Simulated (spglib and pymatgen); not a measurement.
Space group Pnnm (No. 58); a = 6.165 Å, b = 6.930 Å, c = 3.489 Å, α = β = γ = 90.00°

```
atom  site  symmetry       x       y       z
----  ----  --------  ------  ------  ------
Cr      2a     ..2/m  0.0000  0.0000  0.0000
Cl      4g       ..m  0.2864  0.3632  0.0000
```

In the conventional cell, repeated periodically, the Cl atom at (0.2864, 0.3632, 0.0000) of the first cell is removed; no atom relaxes.

Give the symmetry of the changed crystal and its independent sites.

Monoclinic, point group m (order 2, from 8), Pearson symbol mP5. (No energy is implied.) Sites in one of the equivalent settings:

Space group Pm (No. 6); a = 6.165 Å, b = 3.489 Å, c = 6.930 Å, α = β = γ = 90.00°

| atom | site | symmetry | x | y | z |
|---|---|---|---|---|---|
| Cr | 1b | m | 0.5000 | 0.5000 | 0.5000 |
| Cr | 1a | m | 0.0000 | 0.0000 | 0.0000 |
| Cl | 1b | m | 0.7863 | 0.5000 | 0.1368 |
| Cl | 1b | m | 0.2137 | 0.5000 | 0.8632 |
| Cl | 1a | m | 0.7136 | 0.0000 | 0.6368 |

The structure is the DFT-relaxed one (GGA, GGA+U or r2SCAN) of Materials Project entry mp-22857. Worked out with spglib and pymatgen to 0.01 Å.
